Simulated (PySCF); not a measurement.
CH₈OSi₂. Atoms are numbered in the order given.

```xyz
12

O      2.4973     0.5274     0.2015
Si     0.8490     0.6474     0.4452
C     -0.1273    -0.5953    -0.5674
Si    -1.9819    -0.6412    -0.2379
H      2.8299     0.8087    -0.6581
H      0.3563     2.0223     0.1075
H      0.6495     0.3815     1.8955
H      0.0233    -0.3898    -1.6437
H      0.2857    -1.6031    -0.3766
H     -2.2502    -0.9870     1.1911
H     -2.6511    -1.6592    -1.1041
H     -2.5970     0.6919    -0.5208
```
Charge 0, spin multiplicity 1.

Coordinates come from a r2SCAN-D4/def2-SVP optimisation. The values are those of a single conformer.

All values below come from r2SCAN-D4/def2-SVP run with PySCF.

Frequencies are harmonic and unscaled.

Computed harmonic wavenumbers and intensities:
```
mode  ν (cm⁻¹)  IR (km/mol)  moving atoms (share of kinetic energy)
----  --------  -----------  --------------------------------------
1           49          1.4         H 42 %, Si 24 %, O 23 %, C 11 %
2          120          1.3                          H 77 %, C 16 %
3          132          1.9         Si 39 %, H 29 %, C 17 %, O 15 %
4          190         95.7                          H 84 %, Si 9 %
5          260         32.1                 O 44 %, Si 39 %, H 14 %
6          455          4.1                                  H 96 %
7          543          5.9                         H 88 %, Si 11 %
8          552          0.2                 H 59 %, Si 27 %, C 14 %
9          691         99.4                                  H 88 %
10         714         60.5                 H 41 %, C 39 %, Si 19 %
11         758         55.3                 H 38 %, C 37 %, Si 23 %
12         823        245.5                 H 45 %, O 32 %, Si 16 %
13         842         54.8                   H 67 %, C 17 %, O 9 %
14         891         29.3                 H 66 %, O 24 %, Si 10 %
15         902        282.8                          H 85 %, Si 9 %
16         937          9.9                         H 82 %, Si 14 %
17         946         53.2                                  H 97 %
18         951         30.3                                  H 98 %
19         955        156.0                         H 88 %, Si 10 %
20        1017          1.5                                  H 95 %
21        1068        170.5                          H 58 %, C 36 %
22        1372          7.3                           H 92 %, C 8 %
23        2190        113.4                                  H 97 %
24        2217         98.9                                  H 98 %
25        2220        128.3                                  H 96 %
26        2222         90.1                                  H 96 %
27        2252        126.7                                  H 97 %
28        3033          1.2                                  H 95 %
29        3101          0.5                           H 91 %, C 9 %
30        3889         96.5                                  H 94 %
```
